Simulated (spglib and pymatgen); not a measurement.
**Tm2Ni12P7: a form to analyse**

Tm2Ni12P7: hexagonal, a = 8.9502 Å, b = 8.9502 Å, c = 3.6449 Å, α = 90.00°, β = 90.00°, γ = 120.00°.

**Question.** Compute d for (021) and (110) and their interplanar angle.

**Answer.** d(021) = 2.655 Å, d(110) = 4.475 Å, angle between normals 53.6°; both lie in the zone [-1 1 -2].

**Question.** Compute d for (1 -2 1) and (1 -1 0) and their interplanar angle.

**Answer.** d(1 -2 1) = 2.826 Å, d(1 -1 0) = 7.751 Å, angle between normals 56.8°; both lie in the zone [111].

**Question.** Give the spacings of the planes (0 -2 3) and (013) and the angle between them.

**Answer.** d(0 -2 3) = 1.159 Å, d(013) = 1.200 Å, angle between normals 26.3°; both lie in the zone [-1 0 0].

Coordinates from mp-541971 of the Materials Project (computed, not measured). By spglib and pymatgen, symprec 0.01 Å.
